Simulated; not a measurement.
AlN (zinc blende; a metastable form), cell Al32N32, started from the crystal [in the run: it stayed crystalline; mean temperature 2425 K (target 2580 K)]; MD at a mean temperature of 2425 K and a mean pressure of -1.4 GPa, 3.0 ps sampled (in preparation the cell's shape was held), k-points: Γ only, no spin polarisation or spin-orbit coupling.

Prepared by CHGNet MD, then a few hundred DFT steps. The cell wasn't fully relaxed to the target pressure: the run's mean is -1.4 GPa. On the run's last frame a denser k-mesh moved the forces by 0.029 eV/Å rms, the static pressure by 0.22 GPa and the free energy by -15 meV/atom, which is about how far such values are converged. Warnings of the run: stress scf threshold loose, symmetry auto disabled.

Task: What first peak of g(N-N); Al-N-Al angle; first peak of g(Al-N); volume per atom does PBE give?

Result: 
first peak of g(N-N): 3.17 Å, height 4.5
Al-N-Al angle: mean 109°, spread 8°, most frequent near 110°
first peak of g(Al-N): 1.90 Å, height 5.6
volume per atom: 11.4 Å³
